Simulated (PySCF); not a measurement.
Gas-phase reaction: 2 AlH3 + 2 NH + 3 Cl2 = 2 AlCl3.NH3 + 2 H

Energies from PySCF, thermal terms from the rigid-rotor harmonic-oscillator model, ideal gas at 1 bar. † marks an energy on the PBE0/def2-TZVP geometry and frequencies; other levels use their own. MP2 and CCSD(T) freeze the core. 6-31G* has spherical d functions here. Open shells (unrestricted): NH (multiplicity 3), H (multiplicity 2); the rest are closed-shell singlets. B3LYP is the form with VWN-RPA correlation. Adducts (AlCl3.NH3) have no counterpoise correction, and HF, PBE, BLYP, B3LYP and PBE0 lack dispersion. AlH3: computed as isolated molecules; such fragments, hydroxides, amides, oligomers or adducts are transient or little studied in the gas. MP2 isn't extrapolated to the basis-set limit; its ΔH°(298 K) is -2267.5 kJ in def2-SVP and -2239.2 kJ in def2-TZVPP. CCSD(T) isn't extrapolated to the basis-set limit. The harmonic model lacks anharmonicity and excited electronic states, which grow with temperature; levels with a mode under 35 cm⁻¹ are left out. Soft modes under 120 cm⁻¹ make the harmonic entropy rough for AlCl3.NH3.

```
level              ΔE electronic, kJ  ΔH°(298 K), kJ  ΔS°(298 K), J/K  ΔG°(1800 K), kJ
-----------------  -----------------  --------------  ---------------  ---------------
B3LYP/6-31G*                   -2102           -2021             -466            -1227
BLYP/def2-TZVP†                -1993           -1913             -472            -1112
CCSD(T)/def2-SVP†              -2195           -2115             -472            -1314
HF/6-31G*                      -2004           -1917             -478            -1100
HF/def2-TZVP†                  -1952           -1872             -472            -1071
MP2/def2-TZVPP†                -2319           -2239             -472            -1438
PBE/def2-SVP                   -2226           -2150             -478            -1338
PBE0/def2-SVP†                 -2268           -2189             -472            -1388
LDA/def2-TZVP†                 -2338           -2259             -472            -1458
```
ΔH° is lowest at LDA/def2-TZVP† and highest at HF/def2-TZVP†. No reference value is set beside these.
